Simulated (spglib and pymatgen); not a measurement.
This cell was written in a non-standard basis with a shifted origin.

```yaml
crystal:
  lattice:
    - [-2.23550, 3.87200, 7.32457]
    - [-2.23550, -3.87200, 7.32457]
    - [2.23550, 3.87200, 7.32457]
  atoms:
    - { symbol: Ag, position: [0.31847, 0.65871, 0.47266] }
    - { symbol: Ag, position: [0.31847, 0.15871, 0.97266] }
    - { symbol: Dy, position: [0.98513, 0.69392, 0.17454] }
    - { symbol: Dy, position: [0.98513, 0.19392, 0.67454] }
    - { symbol: Te, position: [0.65180, 0.40409, 0.55137] }
    - { symbol: Te, position: [0.31847, 0.47116, 0.28511] }
    - { symbol: Te, position: [0.31847, 0.97116, 0.78511] }
    - { symbol: Te, position: [0.65180, 0.90409, 0.05137] }
```

Question: Find the space group, the conventional cell and the occupied Wyckoff positions.

Answer: Trigonal, point group 3m, Pearson symbol hP4; the primitive cell holds 4 atoms. Sites, in one of the equivalent choices of origin:

Space group P3m1 (No. 156); a = 4.4710 Å, b = 4.4710 Å, c = 7.3246 Å, α = 90.00°, β = 90.00°, γ = 120.00°

| atom | site | symmetry | x | y | z |
|---|---|---|---|---|---|
| Dy | 1a | 3m. | 0.0000 | 0.0000 | 0.0147 |
| Ag | 1b | 3m. | 0.3333 | 0.6667 | 0.6110 |
| Te | 1b | 3m. | 0.3333 | 0.6667 | 0.2359 |
| Te | 1c | 3m. | 0.6667 | 0.3333 | 0.7684 |

The structure is the DFT-relaxed one (GGA, GGA+U or r2SCAN) of Materials Project entry mp-1225301. (spglib and pymatgen; tolerance 0.01 Å.)
